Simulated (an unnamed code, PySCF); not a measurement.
Process, species as SMILES: CC(=O)O + 4 [H][H] (H2) → 2 C (CH4) + 2 O (H2O)
Geometries: B3LYP-D3(BJ)/def2-TZVP minima from the unnamed code, one conformer each, not searched for the lowest.
Geometry of the first species:
SMILES: CC(=O)O
```xyz
8

C     -0.0002     0.1555     0.0020
O      0.1796     1.3444     0.0215
O     -1.2408    -0.3915    -0.0081
H     -1.8728     0.3444     0.0037
C      1.0672    -0.8999    -0.0128
H      2.0452    -0.4283    -0.0186
H      0.9651    -1.5397     0.8649
H      0.9497    -1.5333    -0.8929
```
Charge 0, spin multiplicity 1.

Quantity: energy of full hydrogenation (enthalpy at 298 K, with B3LYP-D3(BJ) rigid-rotor harmonic-oscillator terms from PySCF), in eV. Correlated levels leave the core frozen unless marked. Spin-orbit coupling is left out. No relativistic terms. Basis-set limits of correlation are two-point, X^-3; Hartree-Fock from the larger set. The bracket is a focal-point correction in the basis named.

```
level                                                                 program  energy of full hydrogenation (eV)
-------------------------------------------------------------  --------------  ---------------------------------
HF/6-31G*                                                             unnamed                              -1.86
RI-HF/aug-cc-pVQZ                                                     unnamed                              -2.26
r2SCAN/def2-TZVPD                                                     unnamed                              -1.83
r2SCAN-D3(BJ)/def2-TZVPD                                      unnamed + dftd3                              -1.82
B97M-V/def2-TZVPD                                                     unnamed                              -2.04
B2GP-PLYP-D3(BJ)/def2-TZVPD                                   unnamed + dftd3                              -1.95
B2GP-PLYP/def2-TZVPD                                                  unnamed                              -1.97
B2PLYP-D3(BJ)/def2-TZVPD                                      unnamed + dftd3                              -1.91
MP2/aug-cc-pVDZ                                                       unnamed                              -2.25
RI-MP2/aug-cc-pVTZ                                                    unnamed                              -2.13
RI-MP2/cc-pVTZ                                                        unnamed                              -1.96
CCSD/cc-pVTZ                                                          unnamed                              -2.12
CCSD(T)/cc-pVTZ                                                       unnamed                              -1.97
RI-MP2/CBS(cc-pVTZ,cc-pVQZ)+[CCSD(T)-MP2]/cc-pVDZ                     unnamed                              -2.12
RI-MP2/CBS(aug-cc-pVTZ,aug-cc-pVQZ)+[CCSD(T)-MP2]/aug-cc-pVTZ         unnamed                              -2.12
```
